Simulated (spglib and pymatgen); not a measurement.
Total pair distribution g(r) of the ideal crystal, all pairs weighted alike, broadened by a Gaussian of σ = 0.08 Å:

```
r (Å) | g(r)
      2.3 |  0.00
      2.4 |  0.02
      2.5 | #### 0.51
      2.6 | ###################### 2.80
      2.7 | ############################## 3.87
      2.8 | ################## 2.35
      2.9 | ############### 1.95
      3.0 | ######## 1.07
      3.1 | ## 0.22
      3.2 |  0.01
      3.3 |  0.02
      3.4 | ## 0.22
      3.5 | ###### 0.72
      3.6 | ########## 1.31
      3.7 | ############### 1.97
      3.8 | ################## 2.33
      3.9 | ################ 2.04
      4.0 | ########### 1.42
      4.1 | ######## 0.98
      4.2 | ####### 0.92
      4.3 | #### 0.50
      4.4 | ### 0.33
      4.5 | ## 0.30
      4.6 | ######## 1.05
      4.7 | ############## 1.87
      4.8 | ######### 1.20
      4.9 | #### 0.51
      5.0 | ##### 0.59
      5.1 | ###### 0.78
      5.2 | ###### 0.77
      5.3 | ###### 0.76
      5.4 | ###### 0.79
      5.5 | ###### 0.78
      5.6 | ##### 0.62
      5.7 | ##### 0.70
      5.8 | ##### 0.58
      5.9 | ##### 0.65
      6.0 | ############## 1.74
```

Task: Which structure gives this pair distribution?
A) Ca(LuS2)2, Pnma (No. 62), a = 12.7360 Å, b = 3.8220 Å, c = 12.9314 Å, α = β = γ = 90.00°
B) Lu2ZnS4, Pnma (No. 62), a = 13.1996 Å, b = 7.6731 Å, c = 6.2219 Å, α = β = γ = 90.00°
C) La(LuS2)3, P2₁/m (No. 11), a = 10.9417 Å, b = 3.9374 Å, c = 11.1757 Å, α = γ = 90.00°, β = 109.04°

Result: A, Ca(LuS2)2, Pnma (No. 62), a = 12.7360 Å, b = 3.8220 Å, c = 12.9314 Å, α = β = γ = 90.00°

Other candidates: Lu2ZnS4, DFT-relaxed, Materials Project mp-18332; La(LuS2)3, DFT-relaxed, Materials Project mp-1106254.

Structure: Materials Project mp-505362, relaxed with DFT. By spglib and pymatgen, symprec 0.01 Å.
